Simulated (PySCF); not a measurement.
Gas-phase reaction: TiCl2(OH)2 ⇌ TiO2 + 2 HCl

Method: PySCF energies (xtb for GFN2) plus ideal-gas RRHO corrections (1 bar). † marks an energy on the PBE0/def2-TZVP geometry and frequencies; other levels use their own. 6-31G* has spherical d functions here. All species are closed-shell singlets. B3LYP is the form with VWN-RPA correlation. TiCl2(OH)2: computed as isolated molecules; such fragments, hydroxides, amides, oligomers or adducts are transient or little studied in the gas. The harmonic model lacks anharmonicity and excited electronic states, which grow with temperature; levels with a mode under 35 cm⁻¹ are left out. Soft modes under 120 cm⁻¹ make the harmonic entropy rough for TiCl2(OH)2. Warning, point group unlike the PBE0 one: TiCl2(OH)2 (GFN2-xTB).

ΔH° and ΔS° at 298 K: B3LYP/def2-TZVP† 548 kJ, 250 J/K; GFN2-xTB 819 kJ, 262 J/K; HF/6-31G* 635 kJ, 255 J/K; HF/def2-TZVP† 670 kJ, 250 J/K; M06-2X/def2-TZVP† 621 kJ, 250 J/K.

Q: With the heat capacities included, give log10 K (1 bar) at 600, 800, 1000, 1200, 1600 K from B3LYP/def2-TZVP†, GFN2-xTB, HF/6-31G*, HF/def2-TZVP†, M06-2X/def2-TZVP†.

A: 
| T (K) | B3LYP/def2-TZVP† | GFN2-xTB | HF/6-31G* | HF/def2-TZVP† | M06-2X/def2-TZVP† |
|---|---|---|---|---|---|
| 600 | -34.9 | -57.8 | -42.2 | -45.5 | -41.2 |
| 800 | -23.1 | -40.1 | -28.6 | -31.1 | -27.9 |
| 1000 | -16.1 | -29.6 | -20.4 | -22.5 | -20.0 |
| 1200 | -11.5 | -22.6 | -15.1 | -16.8 | -14.7 |
| 1600 | -5.8 | -14.0 | -8.4 | -9.8 | -8.2 |
